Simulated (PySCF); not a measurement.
Gas-phase reaction: 2 SnCl3 + SnO2 ⇌ 3 SnCl2 + 2 O

Computed with PySCF and rigid-rotor harmonic-oscillator thermochemistry at 1 bar. † marks an energy on the PBE0/def2-TZVP geometry and frequencies. CCSD(T) freezes the core. Open shells (unrestricted): SnCl3 (multiplicity 2), O (multiplicity 3, electronic degeneracy 9); the rest are closed-shell singlets. Spin-orbit splitting is ignored; it lowers the true energy and changes the entropy of O. B3LYP is the form with VWN-RPA correlation. Sn: scalar-relativistic def2 core potential, no spin-orbit coupling. SnCl3, SnO2: computed as isolated molecules; such fragments, hydroxides, amides, oligomers or adducts are transient or little studied in the gas. CCSD(T) isn't extrapolated to the basis-set limit. The harmonic model lacks anharmonicity and excited electronic states, which grow with temperature; levels with a mode under 35 cm⁻¹ are left out. Soft modes under 120 cm⁻¹ make the harmonic entropy rough for SnCl3, SnCl2. Warning, large T1 diagnostic: SnO2 (CCSD(T)/def2-SVP†).

ΔH° and ΔS° at 298 K: B3LYP/def2-TZVP† 317 kJ, 283 J/K; BLYP/def2-TZVP† 389 kJ, 283 J/K; CCSD(T)/def2-SVP† 258 kJ, 283 J/K.

With the heat capacities included, give log10 K (1 bar) at 600, 1000, 1800, 2000, 2500 K from B3LYP/def2-TZVP†, BLYP/def2-TZVP†, CCSD(T)/def2-SVP†.


| T (K) | B3LYP/def2-TZVP† | BLYP/def2-TZVP† | CCSD(T)/def2-SVP† |
|---|---|---|---|
| 600 | -12.8 | -19.1 | -7.7 |
| 1000 | -1.9 | -5.7 | 1.2 |
| 1800 | 5.3 | 3.2 | 7.0 |
| 2000 | 6.2 | 4.3 | 7.7 |
| 2500 | 7.7 | 6.2 | 8.9 |
